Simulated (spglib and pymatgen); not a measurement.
Simulated powder pattern, Cu Kα, λ = 1.54184 Å (kinematic, ideal powder, no thermal factors, no anomalous dispersion; the 14 strongest lines at most, above 1 %, up to 2θ = 90°):

```csv
2θ (°),I/Imax (%)
16.92,2.3
24.02,4.7
29.53,100
34.23,55
38.42,1.6
42.25,2.2
49.19,39
55.46,1.0
58.42,44
61.29,14
66.81,1.2
72.11,6.3
79.79,18
82.30,18
```

**Question.** Pick the candidate that matches the pattern.
A. La3AlC, Pm-3m (No. 221), a = b = c = 5.2051 Å, α = β = γ = 90.00°
B. LaPdPb, P-62m (No. 189), a = b = 7.8559 Å, c = 4.2189 Å, α = β = 90.00°, γ = 120.00°
C. La3PbC, Pm-3m (No. 221), a = b = c = 5.2392 Å, α = β = γ = 90.00°
D. Dy3PbC, Pm-3m (No. 221), a = b = c = 4.8930 Å, α = β = γ = 90.00°

**Answer.** C, La3PbC, Pm-3m (No. 221), a = b = c = 5.2392 Å, α = β = γ = 90.00°

Other candidates: La3AlC, DFT-relaxed, Materials Project mp-10600; LaPdPb, DFT-relaxed, Materials Project mp-1080654; Dy3PbC, DFT-relaxed, Materials Project mp-19818.

Coordinates from mp-10611 of the Materials Project (computed, not measured). Analysis: spglib and pymatgen, 0.01 Å.
